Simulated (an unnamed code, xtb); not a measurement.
Bond length: GFN2-xTB against PBE0 for 16 species with C–H bonds (Å; each level at its own relaxed geometries; xtb for GFN2-xTB; the unnamed code for the rest; where no basis is named, def2-TZVP; DFT functionals carry a dispersion term only where D3 is named).

```csv
species,quantity,GFN2-xTB,PBE,PBE0,GFN2-xTB − PBE0
"C2H8OSi, C[SiH](C)O (Cs), singlet",mean C–H bond,1.086,1.101,1.093,-0.007
"GeF(CH3)3, singlet",mean C–H bond,1.086,1.098,1.091,-0.006
"C2H10OSi2 (SMILES C[SiH2]C[SiH2]O), singlet",mean C–H bond,1.088,1.101,1.094,-0.006
"CH7ClSi2 (SMILES C[Si@H]([SiH3])Cl), singlet",mean C–H bond,1.087,1.100,1.093,-0.006
"C4H12Si (SMILES CC[SiH](C)C), singlet",mean C–H bond,1.088,1.101,1.094,-0.006
"CH6Cl2Si2 (SMILES [SiH3]C[SiH](Cl)Cl), singlet",mean C–H bond,1.091,1.103,1.096,-0.005
"GeCl3(CH3), singlet",mean C–H bond,1.085,1.097,1.090,-0.005
"GeF2(CH3)2, singlet",mean C–H bond,1.086,1.097,1.090,-0.005
"C3H10Ge, [CH3][GeH]([CH3])[CH3] (C3v), singlet",mean C–H bond,1.086,1.098,1.092,-0.005
"C2H6OSi2 (SMILES C1=C[SiH2][SiH2]O1), singlet",mean C–H bond,1.081,1.093,1.086,-0.005
"CH2(SiH3)2, singlet",mean C–H bond,1.091,1.102,1.095,-0.004
"C2H9NSi (SMILES C[C@H](N)[SiH3]), singlet",mean C–H bond,1.091,1.103,1.095,-0.004
"GeF3(CH3), singlet",mean C–H bond,1.086,1.096,1.089,-0.003
"CH7FSi2 (SMILES FC[SiH2][SiH3]), singlet",mean C–H bond,1.093,1.103,1.095,-0.002
"C2H8F2Si2 (SMILES FC[SiH]([SiH3])CF), singlet",mean C–H bond,1.093,1.103,1.095,-0.002
"[AlH2(NMe3)]+, singlet",mean C–H bond,1.094,1.099,1.092,+0.002
```

Over these rows GFN2-xTB lies above PBE0 in 1 and below it in 15. Mean signed difference -0.004 Å (median -0.005), mean absolute 0.005 Å. Range: -0.007 (C2H8OSi, C[SiH](C)O (Cs), singlet) to +0.002 ([AlH2(NMe3)]+, singlet); nearest: [AlH2(NMe3)]+, singlet; CH7FSi2 (SMILES FC[SiH2][SiH3]), singlet; C2H8F2Si2 (SMILES FC[SiH]([SiH3])CF), singlet.

PBE0 is itself an approximate functional, so these are differences between two approximations. How the rows were picked: each rests on the lowest structure that PBE0 found for a species, here main-group singlets alone whose bonds of this kind lie within 0.06 Å of each other, and only if it has the bonds drawn (isomer and cluster sets apart). 195 such values of this class stand on points that pass the checks (modes over 15 cm⁻¹, clear bonding, no singlet with degenerate open orbitals and, where defined, T1 under 0.022 for singlets or 0.03 for open shells and <S²> within 0.1 of the pure value); species with a large T1 in CCSD(T) are not taken. For 132 of them GFN2-xTB reaches like points (same bonds, angles within 12°, torsions within 30°, angle sums at three-coordinate atoms within 8°) that pass too; the other 63 are left out, so the spread may be understated. These 16, one a species, are a random draw from those not tabulated elsewhere. Differences are taken before rounding.
